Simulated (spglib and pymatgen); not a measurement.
Space group Pbcn (No. 60); a = 4.3907 Å, b = 5.6229 Å, c = 4.8725 Å, α = β = γ = 90.00°

| atom | site | symmetry | x | y | z |
|---|---|---|---|---|---|
| Mn | 8d | 1 | 0.2545 | 0.3765 | 0.4176 |
| N | 4c | .2. | 0.0000 | 0.6278 | 0.2500 |

**Question.** What layers does a cut along (010) meet, and what is the surface unit cell?

**Answer.** Surface mesh 4.391 Å × 4.872 Å, angle 90.0°, area 21.39 Å². The stacking repeats (up to a lateral shift) every 5.623 Å. Layers (atoms within 0.1 Å grouped), per mesh:

```json
[
 {"layer": "1", "height (Å)": "0.01", "atoms": "Mn2 N", "gap to next (Å)": "1.41"},
 {"layer": "2", "height (Å)": "1.41", "atoms": "N Mn2", "gap to next (Å)": "1.40"},
 {"layer": "3", "height (Å)": "2.82", "atoms": "Mn2 N", "gap to next (Å)": "1.41"},
 {"layer": "4", "height (Å)": "4.23", "atoms": "N Mn2", "gap to next (Å)": "1.40"}
]
```

Coordinates from mp-9981 of the Materials Project (computed, not measured). By spglib and pymatgen, symprec 0.01 Å.
